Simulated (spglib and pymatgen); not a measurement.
This cell was written in a non-standard basis with a shifted origin.

```yaml
crystal:
  lattice:
    - [5.93127, 1.95967, -5.46850]
    - [0.39687, 12.15415, 4.78598]
    - [1.26649, -4.65733, 6.00667]
  atoms:
    - { symbol: Ge, position: [0.46494, 0.83034, 0.84070] }
    - { symbol: Ge, position: [0.91234, 0.33034, 0.84070] }
    - { symbol: In, position: [0.69374, 0.57964, 0.71890] }
    - { symbol: In, position: [0.36784, 0.27454, 0.35210] }
    - { symbol: In, position: [0.56174, 0.07964, 0.71890] }
    - { symbol: In, position: [0.52084, 0.77454, 0.35210] }
    - { symbol: Na, position: [0.90164, 0.08304, 0.41590] }
    - { symbol: Na, position: [0.07534, 0.92254, 0.98130] }
    - { symbol: Na, position: [0.44254, 0.42254, 0.98130] }
    - { symbol: Na, position: [0.05084, 0.58304, 0.41590] }
    - { symbol: Se, position: [0.68464, 0.60424, 0.38690] }
    - { symbol: Se, position: [0.01924, 0.52114, 0.98910] }
    - { symbol: Se, position: [0.23884, 0.10424, 0.38690] }
    - { symbol: Se, position: [0.75854, 0.96104, 0.59230] }
    - { symbol: Se, position: [0.50644, 0.02114, 0.98910] }
    - { symbol: Se, position: [0.72914, 0.28394, 0.45450] }
    - { symbol: Se, position: [0.76214, 0.27534, 0.99750] }
    - { symbol: Se, position: [0.18874, 0.24284, 0.92670] }
    - { symbol: Se, position: [0.77194, 0.77534, 0.99750] }
    - { symbol: Se, position: [0.27454, 0.74284, 0.92670] }
    - { symbol: Se, position: [0.37034, 0.46104, 0.59230] }
    - { symbol: Se, position: [0.26194, 0.78394, 0.45450] }
```

**Question.** Reduce this cell to its standard setting and name the space group.

**Answer.** Monoclinic, point group m, Pearson symbol mS44; the primitive cell holds 22 atoms. Sites, in one of the equivalent choices of origin:

Space group Cc (No. 9); a = 12.984 Å, b = 8.302 Å, c = 13.069 Å, α = γ = 90.00°, β = 108.81°

```
atom  site  symmetry       x       y       z
----  ----  --------  ------  ------  ------
Na      4a         1  0.2595  0.0746  0.4912
Na      4a         1  0.0422  0.6836  0.3307
In      4a         1  0.4110  0.5660  0.4878
In      4a         1  0.2276  0.4235  0.1827
Ge      4a         1  0.4719  0.7237  0.2385
Se      4a         1  0.0503  0.0049  0.6835
Se      4a         1  0.0461  0.2564  0.4293
Se      4a         1  0.3477  0.3059  0.3692
Se      4a         1  0.2450  0.2771  0.0124
Se      4a         1  0.0149  0.4571  0.1510
Se      4a         1  0.2788  0.7336  0.1921
```

Coordinates from mp-1190429 of the Materials Project (computed, not measured). Worked out with spglib and pymatgen to 0.01 Å.
